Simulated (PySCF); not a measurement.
Precursor series Mo F-CH3. Isolated molecules, 0 K electronic values unless said otherwise. One relaxed conformer stands for each flexible species; it need not be the lowest.

Method: PBE-D3(BJ)/def2-TZVP // BP86-D3(BJ)/def2-SVP (PySCF 2.14.0). 

| species | coordination number | LUMO (eV) | HOMO (eV) | charge on the central atom (Mulliken) (e) |
|---|---|---|---|---|
| 0 of 6 F replaced by CH3 ([Mo(F)6]) | 6 | -6.35 | ___ | 1.81 |
| 1 of 6 F replaced by CH3 ([Mo(F)5(CH3)]) | 6 | -5.69 | -8.21 | 1.52 |
| 2 of 6 F replaced by CH3 ([Mo(F)4(CH3)2]) | ___ | -5.11 | -7.43 | ___ |
| 3 of 6 F replaced by CH3 | ___ | -4.38 | -7.17 | 1.23 |
| 4 of 6 F replaced by CH3 | 6 | -3.88 | ___ | 1.07 |
| 5 of 6 F replaced by CH3 ([Mo(F)(CH3)5]) | 6 | -3.50 | -6.27 | ___ |
| 6 of 6 F replaced by CH3 | 6 | -3.04 | -5.85 | ___ |

Task: Some entries are withheld; supply them.

Result: 
- 0 of 6 F replaced by CH3 ([Mo(F)6]), HOMO (eV): -10.68
- 2 of 6 F replaced by CH3 ([Mo(F)4(CH3)2]), coordination number: 6
- 2 of 6 F replaced by CH3 ([Mo(F)4(CH3)2]), charge on the central atom (Mulliken) (e): 1.33
- 3 of 6 F replaced by CH3, coordination number: 6
- 4 of 6 F replaced by CH3, HOMO (eV): -6.78
- 5 of 6 F replaced by CH3 ([Mo(F)(CH3)5]), charge on the central atom (Mulliken) (e): 0.97
- 6 of 6 F replaced by CH3, charge on the central atom (Mulliken) (e): 0.88
